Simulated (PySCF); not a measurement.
The aim was a calculation of HBN, charge +1, singlet, geometry from GFN2-xTB (a state made from the parent by changing its charge) with HF/def2-SVP in PySCF.

The PySCF input:
```python
from pyscf import gto, scf

mol = gto.Mole()
mol.atom = '''
B    -0.00000000   -0.00000000   -1.56848060
N     0.00000000    0.00000000    0.73870296
H     0.00000000    0.00000000    2.67148235
'''
mol.basis = 'def2-svp'
mol.charge = 1
mol.verbose = 4
mol.build()

mf = scf.RHF(mol)
mf.kernel()
mf.analyze()
```

It wrote (shortened):

```
PySCF version 2.14.0

[INPUT] verbose = 4
[INPUT] num. atoms = 3
[INPUT] num. electrons = 12
[INPUT] charge = 1
[INPUT] spin (= nelec alpha-beta = 2S) = 0
[INPUT] symmetry False subgroup None
[INPUT] Mole.unit = angstrom
[INPUT] Symbol           X                Y                Z      unit          X                Y                Z       unit  Magmom
[...]
nuclear repulsion = 10.5681948807653
number of shells = 15
number of NR pGTOs = 55
number of NR cGTOs = 33
basis = def2-svp
ecp = {}

******** <class 'pyscf.scf.hf.RHF'> ********
method = RHF
initial guess = minao
damping factor = 0
level_shift factor = 0
DIIS = <class 'pyscf.scf.diis.CDIIS'>
diis_start_cycle = 1
diis_space = 8
diis_damp = 0
SCF conv_tol = 1e-09
SCF conv_tol_grad = None
SCF max_cycles = 50
direct_scf = True
direct_scf_tol = 1e-13
Set gradient conv threshold to 3.16228e-05
Initial guess from minao.
init E= -78.4529136403047

WARN: HOMO -0.173986142429705 == LUMO -0.173986142429704

cycle= 1 E= -78.8007202635624  delta_E= -0.348  |g|= 0.409  |ddm|= 1.43
[...]
cycle= 2 E= -78.8611672410433  delta_E= -0.0604  |g|= 0.248  |ddm|= 0.821
[...]
cycle= 3 E= -78.8791736495105  delta_E= -0.018  |g|= 0.0304  |ddm|= 0.232
[...]
cycle= 4 E= -78.8799147068692  delta_E= -0.000741  |g|= 0.00916  |ddm|= 0.0603
[...]
cycle= 5 E= -78.8799994927133  delta_E= -8.48e-05  |g|= 0.00245  |ddm|= 0.0203
[...]
cycle= 6 E= -78.8800084358175  delta_E= -8.94e-06  |g|= 0.000632  |ddm|= 0.00692
[...]
cycle= 7 E= -78.8800091260922  delta_E= -6.9e-07  |g|= 0.000215  |ddm|= 0.00198
[...]
cycle= 8 E= -78.8800091842843  delta_E= -5.82e-08  |g|= 3.56e-05  |ddm|= 0.000646
[...]
cycle= 9 E= -78.8800091850809  delta_E= -7.97e-10  |g|= 4.27e-06  |ddm|= 7.1e-05
[...]
Extra cycle  E= -78.8800091850939  delta_E= -1.3e-11  |g|= 1.59e-06  |ddm|= 6.82e-06
converged SCF energy = -78.8800091850939
**** SCF Summaries ****
Total Energy =                         -78.880009185093925
Nuclear Repulsion Energy =              10.568194880765265
One-electron Energy =                 -124.365192189476730
Two-electron Energy =                   34.916988123617536
Two-electron Coulomb Energy =           45.023258264961640
DFT Exchange-Correlation Energy =      -10.106270141344105
HOMO-LUMO gap [eV] =                    10.444710186177426
**** MO energy ****
[...]
 ** Mulliken pop on meta-lowdin orthogonal AOs  **
 ** Mulliken pop  **
[...]
 ** Mulliken atomic charges  **
charge of    0B =      0.75151
charge of    1N =     -0.13175
charge of    2H =      0.38024

WARN: System has nonzero charge 1; the dipole moment is origin-dependent.
Location of origin: [0. 0. 0.]

Dipole moment(X, Y, Z, Debye): -0.00000,  0.00000, -0.63720
```

Q: Find the mistake and give the fix.

A: Coordinates in bohr were typed where the program reads ångström. The run ends without an error, but with the wrong result: -78.88001 Eh against -79.16021 Eh for the correct input (175.8 kcal/mol). Signs: nuclear repulsion 10.57 Eh in place of 19.97 Eh. Mend: convert the coordinates to ångström or declare the unit.
```diff
 mol.atom = '''
-B    -0.00000000   -0.00000000   -1.56848060
-N     0.00000000    0.00000000    0.73870296
-H     0.00000000    0.00000000    2.67148235
+    B    -0.00000000   -0.00000000   -0.83000419
+    N     0.00000000    0.00000000    0.39090477
+    H     0.00000000    0.00000000    1.41368758
 '''
```
